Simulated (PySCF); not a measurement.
Gas-phase reaction: SiH₂(NH₂)₂ + C₂H₂ (acetylene) + NH₃ + 2 ethylsilane → 3 H₃SiN(CH₃)₂

Method: PySCF energies (xtb for GFN2) plus ideal-gas RRHO corrections (1 bar). † marks an energy on the PBE0/def2-TZVP geometry and frequencies; other levels use their own. MP2 freezes the core. All species are closed-shell singlets. SiH₂(NH₂)₂: computed as isolated molecules; such fragments, hydroxides, amides, oligomers or adducts are transient or little studied in the gas. MP2 isn't extrapolated to the basis-set limit.

MP2/def2-SVP† gives ΔH°(298 K) = -97 kJ.

Question: What do GFN2-xTB, M06-2X/def2-TZVP†, r2SCAN/def2-TZVP† give?

Answer: GFN2-xTB: -429 kJ; M06-2X/def2-TZVP†: -75 kJ; r2SCAN/def2-TZVP†: -62 kJ. For scale, ΔH°(298 K) is -97 kJ at this level, -57 kJ at ωB97M-V/def2-TZVP†, and runs from -429 to -8 kJ over the 19 levels computed.
